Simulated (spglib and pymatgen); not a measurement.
Total pair distribution g(r) of the ideal crystal, all pairs weighted alike, broadened by a Gaussian of σ = 0.08 Å:

| r (Å) | g(r) |
|---|---|
| 2.0 | 0.00 |
| 2.1 | 0.02 |
| 2.2 | 0.33 |
| 2.3 | 1.42 |
| 2.4 | 1.35 |
| 2.5 | 0.30 |
| 2.6 | 0.50 |
| 2.7 | 2.25 |
| 2.8 | 2.98 |
| 2.9 | 1.35 |
| 3.0 | 0.26 |
| 3.1 | 0.50 |
| 3.2 | 1.38 |
| 3.3 | 1.79 |
| 3.4 | 0.63 |
| 3.5 | 0.09 |
| 3.6 | 0.46 |
| 3.7 | 1.48 |
| 3.8 | 1.69 |
| 3.9 | 1.46 |
| 4.0 | 2.12 |
| 4.1 | 2.28 |
| 4.2 | 0.99 |
| 4.3 | 0.34 |
| 4.4 | 0.36 |
| 4.5 | 0.35 |
| 4.6 | 1.01 |
| 4.7 | 1.23 |
| 4.8 | 1.13 |
| 4.9 | 0.81 |
| 5.0 | 0.46 |
| 5.1 | 0.83 |
| 5.2 | 0.84 |
| 5.3 | 0.51 |
| 5.4 | 0.99 |
| 5.5 | 1.46 |
| 5.6 | 0.94 |
| 5.7 | 0.58 |
| 5.8 | 0.38 |
| 5.9 | 0.44 |
| 6.0 | 0.59 |

Q: Pick the candidate that matches the pair distribution.
A) K2VCuS4, Fddd, origin choice 1 (No. 70), a = 5.4287 Å, b = 13.1200 Å, c = 22.9964 Å, α = β = γ = 90.00°
B) KGd2CuS4, Cmcm (No. 63), a = 3.9992 Å, b = 13.6687 Å, c = 13.8121 Å, α = β = γ = 90.00°
C) KGd2CuSe4, Cmcm (No. 63), a = 4.1661 Å, b = 14.2132 Å, c = 14.5061 Å, α = β = γ = 90.00°
D) KNb(CuS2)2, Ama2 (No. 40), a = 7.4303 Å, b = 18.3749 Å, c = 5.5456 Å, α = β = γ = 90.00°

A: B, KGd2CuS4, Cmcm (No. 63), a = 3.9992 Å, b = 13.6687 Å, c = 13.8121 Å, α = β = γ = 90.00°

Other candidates: K2VCuS4, DFT-relaxed, Materials Project mp-15147; KNb(CuS2)2, DFT-relaxed, Materials Project mp-1106233; KGd2CuSe4, DFT-relaxed, Materials Project mp-861926.

Structure: Materials Project mp-15553, relaxed with DFT. By spglib and pymatgen, symprec 0.01 Å.
